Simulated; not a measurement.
# Input and output of a self-consistent single point for a (111) slab of CoSi2 (cut from a parent of space group no. 225; 9 atoms in the cell) (unnamed code)

Method: PBEsol, PAW files made with PBE (plane waves; the unnamed code).

This input was run:

Input for the unnamed code:
```yaml
# CoSi2
crystal:
  lattice:
    - [3.778722, 0.000000, 0.000000]
    - [1.889361, 3.272469, 0.000000]
    - [0.000000, 0.000000, 21.713302]
  atoms:
    - { symbol: Co, position_ang: [0.000000, 0.000000, 7.771299] }
    - { symbol: Co, position_ang: [1.889359, 1.090822, 10.856694] }
    - { symbol: Co, position_ang: [3.778724, 2.181647, 13.942003] }
    - { symbol: Si, position_ang: [3.778724, 2.181647, 6.999999] }
    - { symbol: Si, position_ang: [1.889359, 1.090822, 8.542708] }
    - { symbol: Si, position_ang: [0.000000, 0.000000, 10.085308] }
    - { symbol: Si, position_ang: [3.778724, 2.181647, 11.627994] }
    - { symbol: Si, position_ang: [1.889359, 1.090822, 13.170594] }
    - { symbol: Si, position_ang: [0.000000, 0.000000, 14.713303] }
basis:
  ecutwfc: 420.0
kpoints:
  mp_grid: { grid: [9, 9, 1] }
hamiltonian:
  xc: pbesol
  pseudopotentials: { paw: { folder: ./paw }, kind: paw }
scf:
  occupations: { method: fermi_dirac, width: 0.1 }
output:
  forces: true
  eigenvalues: true
  stress: true
```

Output (repeated stretches shortened):

```
WARN the atoms were moved onto the symmetric positions of the space group found under crystal.symmetry.tolerance 1.0e-5 (fractional …
WARN dft: RAYON_NUM_THREADS=1 ignored (pool sized by the plan → 1); use --threads N
Pseudopotentials: kind: paw
Pseudopotential: Co, paw, valence charge 17
Pseudopotential: Si, paw, valence charge 4
Crystal: 9 atoms, lattice volume = 268.501 Å³
Basis set: ecut = 420 eV, 5257 PW (Γ), exchange–correlation on 54×54×300 points (8 copies of the dense FFT grid, shifted against one another)
Bands: 47, of which v1, the nominal top of the filled ones, is band 38 counted from 1 (37 counted from 0)
Symmetry: 12 space group operations
Space group: P-3m1 (ITA 164), of the structure as read, at distance tolerance 6.5e-5 Å
k-points: 12 of 81
PAW frozen core: Co, regenerated for the run's functional, and the local potential with it
PAW frozen core: Si, regenerated for the run's functional, and the local potential with it
Initial density: superposition of atomic densities (neutral atoms: chi_scale 0, normalization atom)
Initial wavefunctions: pseudopotential atomic-orbital guess
Eigensolver: davidson
Functional: x = pbesol(κ = 0.804, μ = 0.12345679012345678), c = pbesol(β = 0.046)
SCF iter   1: F=—  HF=-19016.017219 eV  |F-HF|=—  |Δ(HF+E_count)|=         —  Δρ=1.09e-1  dr2=4.48e1  ethr=3.10e-3  ⟨swp⟩=10.8  Hψ=3061  notcnv=0  defer=6
all-band conjugate gradients solve this SCF's bands
preconditioner: auto → LDOS
SCF iter   2: F=—  HF=-19011.226803 eV  |F-HF|=—  |Δ(HF+E_count)|=    4.79e0  Δρ=7.05e-2  dr2=8.40e0  ethr=3.10e-3  ⟨swp⟩=5.2  Hψ=1646  notcnv=0  defer=17
SCF iter   3: F=—  HF=-19011.241449 eV  |F-HF|=—  |Δ(HF+E_count)|=   1.46e-2  Δρ=6.24e-2  dr2=7.22e0  ethr=3.10e-3  ⟨swp⟩=3.6  Hψ=1342  notcnv=0  defer=11
SCF iter   4: F=—  HF=-19010.478196 eV  |F-HF|=—  |Δ(HF+E_count)|=   7.63e-1  Δρ=1.27e-2  dr2=3.28e-1  ethr=3.10e-3  ⟨swp⟩=2.2  Hψ=955  notcnv=0  defer=16
SCF iter   5: F=—  HF=-19010.440347 eV  |F-HF|=—  |Δ(HF+E_count)|=   3.78e-2  Δρ=3.74e-3  dr2=2.91e-2  ethr=4.37e-4  ⟨swp⟩=2.2  Hψ=828  notcnv=0  defer=16
SCF iter   6: F=—  HF=-19010.437811 eV  |F-HF|=—  |Δ(HF+E_count)|=   2.54e-3  Δρ=6.48e-4  dr2=1.16e-3  ethr=3.88e-5  ⟨swp⟩=2.0  Hψ=928  notcnv=0  defer=16
SCF iter   7: F=—  HF=-19010.437884 eV  |F-HF|=—  |Δ(HF+E_count)|=   7.25e-5  Δρ=4.14e-4  dr2=7.29e-4  ethr=1.55e-6  ⟨swp⟩=2.6  Hψ=988  notcnv=0  defer=16
SCF iter   8: F=—  HF=-19010.437899 eV  |F-HF|=—  |Δ(HF+E_count)|=   1.51e-5  Δρ=2.95e-4  dr2=2.39e-4  ethr=9.72e-7  ⟨swp⟩=1.0  Hψ=548  notcnv=0  defer=16
SCF iter   9: F=—  HF=-19010.437904 eV  |F-HF|=—  |Δ(HF+E_count)|=   5.22e-6  Δρ=8.51e-5  dr2=1.35e-5  ethr=3.19e-7  ⟨swp⟩=1.7  Hψ=573  notcnv=0  defer=16
SCF iter  10: F=—  HF=-19010.437876 eV  |F-HF|=—  |Δ(HF+E_count)|=   2.87e-5  Δρ=7.82e-5  dr2=1.53e-5  ethr=1.80e-8  ⟨swp⟩=2.2  Hψ=1016  notcnv=0  defer=16
SCF iter  11: F=—  HF=-19010.437875 eV  |F-HF|=—  |Δ(HF+E_count)|=   6.80e-7  Δρ=1.45e-5  dr2=4.73e-7  ethr=1.80e-8  ⟨swp⟩=1.9  Hψ=621  notcnv=0  defer=16
SCF iter  12: F=-19010.437875 eV  HF=-19010.437875 eV  |F-HF|=5.52e-9  |Δ(HF+E_count)|=   2.03e-8  Δρ=3.46e-6  dr2=2.79e-8  ethr=1.33e-10  ⟨swp⟩=18.1  Hψ=3204  notcnv=0
SCF 1 converged in 12 iterations: F = -19010.437875 eV  dr2 = 2.79e-8
SCF converged after 12 iterations
Free energy (F): -19010.437875 eV
Harris-Foulkes:  -19010.437875 eV  (|F-HF|=5.52e-9)
Internal energy: -19010.251066 eV  (E = F + TS)
E sigma→0 (E₀):  -19010.344470 eV
Entropy (-TS):   -0.186809 eV (-20.757 meV/atom)
Fermi energy:    2.575121 eV
--- Per-component energies (eV) ---
  E_band       = -1602.649047
  E_kinetic    = 1142.040102
  E_local      = -63008.372059  (includes V_loc(G=0)·N_el)
  E_nonlocal   = 1444.258954
  E_hartree    = 30578.136322
  E_xc         = -618.740457
  E_vxc        = -653.106093  (∫ρ·V_xc dr)
  E_paw        = -7608.327663  (= ΣΔE_a)
  E_vpaw       = -1683.702684  (= ΣTr[D̂ρ^β])
  E_aug_tail   = 0.000110  (compensation charges beyond the density's cutoff)
  E_ewald      = 19059.999003
  E_core_change = 0.754623  (= ΣΔE_core)
  E_smearing   = -0.186809  (= −TS)
  E_closure    = 0.000000  (closes the sum)
  Σ components = -19010.437875   (vs F -19010.437875, Δ=0.00e0)
--- Forces (eV/Å), atoms counted from 1 ---
  atom   1  Co    -0.00000000     0.00000000    -0.35127273
  atom   2  Co    -0.00000000     0.00000000     0.00000000
  atom   3  Co     0.00000000    -0.00000000     0.35127273
  atom   4  Si    -0.00000000     0.00000000     0.67061181
  atom   5  Si    -0.00000000     0.00000000    -0.02381509
  atom   6  Si     0.00000000    -0.00000000    -0.32325607
  atom   7  Si    -0.00000000     0.00000000     0.32325607
  atom   8  Si     0.00000000    -0.00000000     0.02381509
  atom   9  Si     0.00000000    -0.00000000    -0.67061181
  max |Σ_I F_I| component: 5.09e-17 eV/Å
--- Stress (GPa, compression-positive) ---
       -3.146345      -0.000000       0.000000
       -0.000000      -3.146345       0.000000
        0.000000       0.000000      -1.429716
  P = ⅓ Tr σ = -2.5741 GPa (-25.741 kbar)
  The stress holds the Pulay correction. Without it, at fixed plane waves, as pw.x and ABINIT print it: P = -2.5928 GPa
--- Band table (eV; the first three rows and the last of 12) ---
  k-point 0: bands = ["-91.8717", "-91.7170", "-91.7170", "-55.3453", "-55.3453", "-55.3094", "-55.1966", "-55.1966", "-55.1966", "-55.1966", "-55.1295", "-55.1295", "-10.1640", "-9.0643", "-7.6145", "-5.2020", "-3.1000", "-1.3504", "-1.3504", [...]
  k-point 1: bands = ["-91.8717", "-91.7170", "-91.7170", "-55.3455", "-55.3454", "-55.3094", "-55.1969", "-55.1969", "-55.1967", "-55.1967", "-55.1295", "-55.1295", "-9.9975", "-8.9013", "-7.4505", "-5.0986", "-3.0931", "-1.8283", "-1.3354", [...]
  k-point 2: bands = ["-91.8716", "-91.7170", "-91.7170", "-55.3462", "-55.3455", "-55.3093", "-55.1975", "-55.1975", "-55.1969", "-55.1969", "-55.1294", "-55.1294", "-9.5031", "-8.4194", "-6.9704", "-4.8401", "-3.3547", "-2.6745", "-2.0796", [...]
  k-point 11: bands = ["-91.8716", "-91.7169", "-91.7169", "-55.3468", "-55.3468", "-55.3092", "-55.1981", "-55.1981", "-55.1981", "-55.1981", "-55.1293", "-55.1293", "-6.1671", "-6.0472", "-6.0472", "-5.5740", "-4.9118", "-4.9118", "-2.8218", [...]
```

The run converged in 12 iterations.

The starting cell has typed, rounded lattice constants, without a prior relaxation at this level. The slab is cut from that crystal, and its faces are unrelaxed. Its lattice was rescaled by up to half a per cent. Spin polarisation is off.
